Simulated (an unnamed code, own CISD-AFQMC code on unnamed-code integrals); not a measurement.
BF, SMILES `[B]F` (excited triplet) (charge 0, multiplicity 3). This triplet is an excited state, 3.62 eV above the relaxed singlet at the level composite: frozen-core CCSD(T) with HF/cc-pV5Z and the correlation energy extrapolated as X^-3 from cc-pVQZ and cc-pV5Z, plus CCSDT(Q) minus CCSD(T) in cc-pVTZ // B3LYP-D3(BJ)/def2-TZVP (unnamed code).

Cartesian coordinates (Å):
SMILES: F[B]
```xyz
2

B      0.6573     0.0000     0.0000
F     -0.6573     0.0000     0.0000
```
Charge 0, spin multiplicity 3.

Frozen-core correlation energies in cc-pVTZ at a geometry from B3LYP-D3(BJ)/def2-TZVP, on an HF energy of -124.06163 Ha (<S^2> = 2.00). Wave-function levels are from the unnamed code, the walk from an own CISD-AFQMC code on the unnamed code integrals (time step 0.005/Ha, trial state from CCSD amplitudes, largest double 0.03).

```csv
level,correlation energy (mHa)
MP2,-293.6
CCSD,-297.6
CCSD(T),-306.9
CCSDT(Q),-307.5
```

Problem. What correlation energy does phaseless AFQMC give, and where does it lie among these levels?

Solution. -307.6 ± 0.2 mHa (one standard error). AFQMC minus each level: MP2 -14.0 mHa, CCSD -9.9 mHa, CCSD(T) -0.6 mHa, CCSDT(Q) -0.1 mHa.
